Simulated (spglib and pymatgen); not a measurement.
```cif
data_Co2Fe14
_chemical_formula_sum 'Fe14 Co2'
_space_group_name_H-M_alt 'Im-3m'
_space_group_IT_number 229
_space_group_name_Hall '-I 4 2 3'
_cell_length_a 5.68618
_cell_length_b 5.68618
_cell_length_c 5.68618
_cell_angle_alpha 90.000
_cell_angle_beta 90.000
_cell_angle_gamma 90.000
loop_
_atom_site_label
_atom_site_type_symbol
_atom_site_symmetry_multiplicity
_atom_site_Wyckoff_symbol
_atom_site_fract_x
_atom_site_fract_y
_atom_site_fract_z
_atom_site_occupancy
Fe1 Fe 6 b 0.00000 0.00000 0.50000 1
Fe2 Fe 8 c 0.25000 0.25000 0.25000 1
Co1 Co 2 a 0.00000 0.00000 0.00000 1
```

Describe the stacking of atomic layers parallel to (110) and the surface mesh of an ideal cut.

Surface mesh 4.924 Å × 4.924 Å, angle 109.5°, area 22.86 Å². The stacking repeats (up to a lateral shift) every 4.021 Å. Layers (atoms within 0.1 Å grouped), per mesh:

```tsv
layer	height (Å)	atoms	gap to next (Å)
1	0.00	Fe4	2.01
2	2.01	Co Fe3	2.01
```

Structure: Materials Project mp-1080603, relaxed with DFT. Analysis: spglib and pymatgen, 0.01 Å.
